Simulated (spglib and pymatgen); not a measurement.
## LuBr3: one structure

A powder of LuBr3 is hexagonal.

Simulated powder pattern, Cu Kα, λ = 1.54184 Å (kinematic, ideal powder, no thermal factors, no anomalous dispersion; the 18 strongest lines at most, above 1 %, up to 2θ = 90°):

```tsv
2θ (°)	I/Imax (%)
10.07	100
17.49	45
20.22	46
31.98	70
35.41	15
36.67	36
36.90	17
39.54	21
44.80	36
44.99	9.2
47.44	9.7
48.44	11
50.23	7.2
54.28	16
63.94	7.0
64.39	18
77.08	12
81.10	15
```

**Question.** Index the lines and give the lattice centring and cell parameters.

**Answer.** Centring P, a = b = 10.1408 Å, c = 3.6326 Å, α = β = 90.00°, γ = 120.00°. Lines: 10.07° (1 0 -1 0), 17.49° (1 1 -2 0), 20.22° (2 0 -2 0), 31.98° (2 0 -2 1), 35.41° (2 2 -4 0), 36.67° (2 1 -3 1), 36.90° (3 1 -4 0), 39.54° (3 0 -3 1), 44.80° (3 1 -4 1), 44.99° (3 2 -5 0), 47.44° (4 1 -5 0), 48.44° (4 0 -4 1), 50.23° (0002), 54.28° (3 3 -6 0), 63.94° (3 1 -4 2), 64.39° (5 1 -6 1), 77.08° (3 3 -6 2), 81.10° (5 3 -8 1)+(7 0 -7 1). The structure behind the pattern has space group P6₃/mmc (No. 194); the lines alone need not fix it.

Coordinates from mp-866214 of the Materials Project (computed, not measured). Worked out with spglib and pymatgen to 0.01 Å.
